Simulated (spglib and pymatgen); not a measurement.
Ba$_{3}$EuRu$_{2}$O$_{9}$ structure problem

A powder of Ba3EuRu2O9 is hexagonal.

Simulated powder pattern, Cu Kα, λ = 1.54184 Å (kinematic, ideal powder, no thermal factors, no anomalous dispersion; the 18 strongest lines at most, above 1 %, up to 2θ = 90°):

| 2θ (°) | I/Imax (%) |
|---|---|
| 24.94 | 12 |
| 29.73 | 100 |
| 35.02 | 4.0 |
| 39.19 | 9.7 |
| 42.55 | 24 |
| 46.58 | 10.0 |
| 49.95 | 4.1 |
| 52.77 | 31 |
| 56.24 | 8.8 |
| 61.75 | 14 |
| 64.91 | 6.2 |
| 67.66 | 2.8 |
| 70.02 | 11 |
| 73.00 | 2.2 |
| 77.88 | 3.6 |
| 80.75 | 4.6 |
| 85.50 | 17 |
| 88.34 | 3.9 |

Index the lines and give the lattice centring and cell parameters.

Centring P, a = 6.0093 Å, b = 6.0093 Å, c = 14.7208 Å, α = 90.00°, β = 90.00°, γ = 120.00°. Lines: 24.94° (1 0 -1 3), 29.73° (1 1 -2 0)+(1 0 -1 4), 35.02° (1 0 -1 5)+(2 0 -2 1), 39.19° (2 0 -2 3), 42.55° (2 0 -2 4), 46.58° (1 0 -1 7)+(2 0 -2 5), 49.95° (2 1 -3 3), 52.77° (2 1 -3 4)+(3 0 -3 0), 56.24° (2 0 -2 7)+(2 1 -3 5), 61.75° (2 2 -4 0)+(2 0 -2 8), 64.91° (2 1 -3 7)+(3 1 -4 1), 67.66° (3 1 -4 3)+(2 0 -2 9), 70.02° (3 1 -4 4)+(2 1 -3 8), 73.00° (1 0 -1 11)+(3 1 -4 5), 77.88° (4 0 -4 4), 80.75° (3 1 -4 7)+(2 0 -2 11), 85.50° (4 1 -5 0)+(3 2 -5 4), 88.34° (4 0 -4 7)+(2 1 -3 11). The structure behind the pattern has space group P6₃/mmc (No. 194); the lines alone need not fix it.

The structure is the DFT-relaxed one (GGA, GGA+U or r2SCAN) of Materials Project entry mp-556259. Worked out with spglib and pymatgen to 0.01 Å.
